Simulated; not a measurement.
A geometry optimisation was started from the structure below. C3Ge3, start arrangement: linear chain, atoms in the order Ge-C-Ge-C-Ge-C.

```xyz
6

Ge     0.0000     0.0000    -4.8121
C      0.0000     0.0000    -2.8873
Ge     0.0000     0.0000    -0.9624
C      0.0000     0.0000     0.9624
Ge     0.0000     0.0000     2.8873
C      0.0000     0.0000     4.8121
```
Charge 0, spin multiplicity 1.

**Question.** What does the optimisation end at, by PBE0-D3(BJ)/def2-TZVP, restricted as run?

**Answer.** After 6 energy evaluations the energy has fallen by 181.7 kJ/mol and the network of the start is kept, and the end is a linear chain Ge–C–Ge–C–Ge–C. The end point (C∞v): first-order saddle, 150i cm⁻¹ (smaller imaginary values count as noise). The lowest imaginary mode moves mainly C4. The symmetry of the start probably held the run here.
Pushed off the saddle, the structure relaxes by a further 19.72 kJ/mol and now the bonds are those of the previous point: a bent chain Ge–C–Ge–C–Ge–C (now against before: C–Ge 1.75/1.77/1.79/1.80/1.84 against 1.72/1.73/1.75/1.84 Å; sorted bond angles differing by up to 63°). The end point (Cs): very flat minimum (lowest mode 18 cm⁻¹; its symmetry is not resolved).

Final geometry:
Distances (Å): Ge1–C2 1.771, C2–Ge3 1.745, Ge3–C4 1.797, C4–Ge5 1.788, Ge5–C6 1.842; angles (°): Ge1–C2–Ge3 133.4, C2–Ge3–C4 163.1, Ge3–C4–Ge5 116.6, C4–Ge5–C6 169.4.

Another start of this set ends 700.9 kJ/mol lower at this level (three-dimensional, 11 bonds (1 C with 2 neighbours, 1 C with 4 neighbours, 1 C with 5 neighbours, 2 Ge with 3 neighbours, 1 Ge with 5 neighbours); Cs). The multiplicity was held at 1; other spin states were not compared, and one may lie lower. At the first point: This linear structure has bending modes that are not degenerate, as happens for one component of a Π or Δ state; one real determinant describes such a state only in part, and the triplet of the same configuration is expected lower. Bonds are judged by distance (1.2 times the sum of covalent radii, 1.32 for bridging hydrogen, 1.5 where pieces are held stiffly; atoms across a flat four-ring of two O, N, S or halogen bridges, and doubly bridged s-block atoms, are not joined).
